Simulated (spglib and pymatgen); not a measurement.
Simulated powder pattern, Cu Kα, λ = 1.54184 Å (kinematic, ideal powder, no thermal factors, no anomalous dispersion; the 14 strongest lines at most, above 1 %, up to 2θ = 90°):

```json
[
 {"2θ (°)": "36.29", "I/Imax (%)": "45"},
 {"2θ (°)": "42.84", "I/Imax (%)": "100"},
 {"2θ (°)": "44.84", "I/Imax (%)": "25"},
 {"2θ (°)": "65.29", "I/Imax (%)": "16"},
 {"2θ (°)": "69.80", "I/Imax (%)": "29"},
 {"2θ (°)": "77.05", "I/Imax (%)": "23"},
 {"2θ (°)": "88.27", "I/Imax (%)": "7.2"}
]
```

**Question.** Pick the candidate that matches the pattern.
A) ZrNbCo4, F-43m (No. 216), a = b = c = 6.8188 Å, α = β = γ = 90.00°
B) YZrFe4, F-43m (No. 216), a = b = c = 7.2273 Å, α = β = γ = 90.00°
C) ZrNbFe4, F-43m (No. 216), a = b = c = 7.0017 Å, α = β = γ = 90.00°
D) Zr2Nb3Ge4, Pnma (No. 62), a = 6.8749 Å, b = 13.5353 Å, c = 6.9847 Å, α = β = γ = 90.00°

**Answer.** C, ZrNbFe4, F-43m (No. 216), a = b = c = 7.0017 Å, α = β = γ = 90.00°

Other candidates: YZrFe4, DFT-relaxed, Materials Project mp-1215709; ZrNbCo4, DFT-relaxed, Materials Project mp-1215214; Zr2Nb3Ge4, DFT-relaxed, Materials Project mp-540755.

The structure is the DFT-relaxed one (GGA, GGA+U or r2SCAN) of Materials Project entry mp-1215224. (spglib and pymatgen; tolerance 0.01 Å.)
